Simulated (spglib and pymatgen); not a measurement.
## PbCl$_{2}$ structure problem

Space group P2₁/c (No. 14); a = 10.0690 Å, b = 4.2440 Å, c = 15.6256 Å, α = γ = 90.00°, β = 90.18°

```json
[
 {"atom": "Pb", "site": "4e", "symmetry": "1", "x": "0.3452", "y": "0.2183", "z": "0.1556"},
 {"atom": "Pb", "site": "4e", "symmetry": "1", "x": "0.1539", "y": "0.2537", "z": "0.4053"},
 {"atom": "Cl", "site": "4e", "symmetry": "1", "x": "0.6940", "y": "0.2432", "z": "0.0024"},
 {"atom": "Cl", "site": "4e", "symmetry": "1", "x": "0.1922", "y": "0.7472", "z": "0.2481"},
 {"atom": "Cl", "site": "4e", "symmetry": "1", "x": "0.0527", "y": "0.2502", "z": "0.0832"},
 {"atom": "Cl", "site": "4e", "symmetry": "1", "x": "0.4476", "y": "0.2363", "z": "0.3335"}
]
```

Q: List the strongest reflections for neutron radiation (λ = 1.5401 Å).

A: Simulated powder pattern, neutron, λ = 1.5401 Å (kinematic, ideal powder, no thermal factors, coherent scattering alone; the 30 strongest lines at most, above 1 %, up to 2θ = 90°):

| 2θ (°) | I/Imax (%) | hkl |
|---|---|---|
| 29.76 | 71 | (-2 1 2) |
| 29.80 | 70 | (212) |
| 32.34 | 100 | (-1 1 4) |
| 32.38 | 100 | (114) |
| 34.02 | 76 | (310) |
| 35.54 | 49 | (-1 0 6) |
| 35.59 | 48 | (106) |
| 35.90 | 24 | (-2 1 4) |
| 35.93 | 54 | (-3 1 2) |
| 35.98 | 22 | (214) |
| 35.99 | 57 | (312) |
| 37.46 | 28 | (-4 0 2) |
| 37.53 | 27 | (402) |
| 42.56 | 93 | (020) |
| 55.02 | 26 | (-4 1 6) |
| 55.18 | 26 | (416) |
| 56.61 | 42 | (-1 2 6) |
| 56.65 | 42 | (126) |
| 57.97 | 25 | (-4 2 2) |
| 58.02 | 25 | (422) |
| 66.26 | 36 | (-2 1 10)+(031) |
| 66.38 | 34 | (2 1 10) |
| 68.44 | 23 | (-5 2 4) |
| 68.56 | 23 | (524) |
| 71.45 | 25 | (-1 3 4)+(-7 1 3) |
| 71.47 | 26 | (134) |
| 72.51 | 33 | (0 0 12) |
| 82.23 | 25 | (-5 2 8) |
| 82.45 | 25 | (528) |
| 87.87 | 52 | (0 2 12) |

Structure: Materials Project mp-619071, relaxed with DFT. By spglib and pymatgen, symprec 0.01 Å.
